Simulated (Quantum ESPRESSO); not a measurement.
K₂NaBiCl₆, space group I4/mmm (No. 139):

```
CELL_PARAMETERS angstrom
      0.00000     5.50327     5.33981
      5.50327     0.00000     5.33981
      5.50327     5.50327     0.00000
ATOMIC_POSITIONS crystal
  K  0.75000 0.75000 0.75000
  K  0.25000 0.25000 0.25000
  Na 0.50000 0.50000 0.50000
  Bi 0.00000 0.00000 0.00000
  Cl 0.75302 0.24698 0.24698
  Cl 0.24698 0.75302 0.75302
  Cl 0.24698 0.75302 0.24698
  Cl 0.75302 0.24698 0.75302
  Cl 0.25135 0.25135 0.74865
  Cl 0.74865 0.74865 0.25135
```
The cell was made here from a computed Materials Project entry: strained by -2 % along the cube axis and by +1 % across it, atoms relaxed (PBE without dispersion, pw.x of a modified build of Quantum ESPRESSO, symmetry kept). The parent is K2NaBiCl6 in Fm-3m; whether this form has been observed was not checked. Stability against distortions was not tested.

```tsv
site	Wyckoff letter	site symmetry
K	d	-4m2
Na	b	4/mmm
Bi	a	4/mmm
Cl1	h	m2m
Cl2	e	4mm
```

Cores are frozen. Against all-electron runs on small test molecules, this scheme's |Vzz| missed by −3 to −9 % on Cl. Na, Bi had no test against all-electron runs. Spin–orbit coupling is left out, a limit on Bi.

Problem. Where does symmetry force the field gradient to vanish or to be axial, and what does PBE PAW (JTH datasets; density from pw.x of Quantum ESPRESSO, gradients reconstructed from it by a script) give?

Solution. 
```tsv
site	by symmetry	Vzz (a.u.)	η_Q
K	axial, η = 0 (an axis of order 3 or more)	under 0.02	–
Na	axial, η = 0 (an axis of order 3 or more)	-0.046	0.00
Bi	axial, η = 0 (an axis of order 3 or more)	-0.258	0.00
Cl1	η is free	0.924	0.06
Cl2	axial, η = 0 (an axis of order 3 or more)	0.916	0.00
```
